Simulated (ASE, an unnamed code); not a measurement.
One thermal frame of composition Al2Si2O7, cell Al16Si16O56, brought to this temperature after a much hotter stage [in the CHGNet run: some atoms moved, others hardly; mean temperature 2416 K (target 2270 K); density 2.32 g/cm³, volume +3 % from the start cell's; mean pressure -0.9 GPa against a target of 0], 2270 K, computed in the unnamed code (plane waves, PAW) at several levels on the same positions and k-sampling (Γ only); no spin polarisation or spin-orbit coupling.

Warnings of the HSE06 run: stress exchange threshold loose, stress scf threshold loose. Warnings of the PBE0 run: stress exchange threshold loose, stress scf threshold loose. 

The frame comes from MD with CHGNet (ASE). The base level is PBE (cutoff 420 eV), whose static pressure on this k-sampling is -2.6 GPa. On the run's last frame a denser k-mesh moved the forces by 0.022 eV/Å rms, the static pressure by -0.03 GPa and the free energy by -1 meV/atom, which is about how far such values are converged. That check is the base level's; hybrids converge more slowly with the size of the cell. Differences between levels on one k-sampling err less than the absolute values. Cutoffs of the other levels: 500 eV for r2SCAN, the files' default (420 eV for most) otherwise. Volume per atom 14.47 Å³.

```
level   static pressure less the base's (GPa)  rms force change from the base (eV/Å)  gap at the supercell's Γ (eV)                                    cost
------  -------------------------------------  -------------------------------------  -----------------------------  --------------------------------------
PBE                                         0                                      0                           0.70                                  (base)
r2SCAN                                      …                                      …                           0.84                 roughly 80 core-seconds
HSE06                                       …                                   0.30                              …             very roughly 7 core-minutes
PBEsol                                      …                                   0.06                              …  about 22 core-seconds (a rough figure)
LDA                                         …                                   0.19                              …          around 21 core-seconds (rough)
PBE0                                        …                                   0.32                           1.81             very roughly 7 core-minutes
```

Fill in the missing entries.


- r2SCAN, static pressure less the base's (GPa): -4.5
- r2SCAN, rms force change from the base (eV/Å): 0.21
- HSE06, static pressure less the base's (GPa): -4.9
- HSE06, gap at the supercell's Γ (eV): 1.24
- PBEsol, static pressure less the base's (GPa): -2.5
- PBEsol, gap at the supercell's Γ (eV): 0.69
- LDA, static pressure less the base's (GPa): -6.1
- LDA, gap at the supercell's Γ (eV): 0.67
- PBE0, static pressure less the base's (GPa): -5.0

The unnamed code is a program for electronic structure.
